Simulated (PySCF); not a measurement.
Gas-phase reaction: 3 SiCl₂F₂ = 2 SiCl₃F + SiF₄

Method: PySCF energies plus ideal-gas RRHO corrections (1 bar). † marks an energy on the PBE0/def2-TZVP geometry and frequencies; other levels use their own. MP2 and CCSD(T) freeze the core. All species are closed-shell singlets. MP2 isn't extrapolated to the basis-set limit. CCSD(T) isn't extrapolated to the basis-set limit.

| level | ΔH°(298 K), kJ |
|---|---|
| BLYP/def2-TZVP† | ___ |
| CCSD(T)/def2-SVP† | ___ |
| M06-2X/def2-TZVP† | -4 |
| MP2/def2-TZVPP† | -8 |
| PBE0/def2-SVP† | 1 |
| PBE0/def2-TZVP | ___ |

Task: Some entries are withheld; supply them.

Result: 
- BLYP/def2-TZVP†, ΔH°(298 K), kJ: 2
- CCSD(T)/def2-SVP†, ΔH°(298 K), kJ: -3
- PBE0/def2-TZVP, ΔH°(298 K), kJ: -2
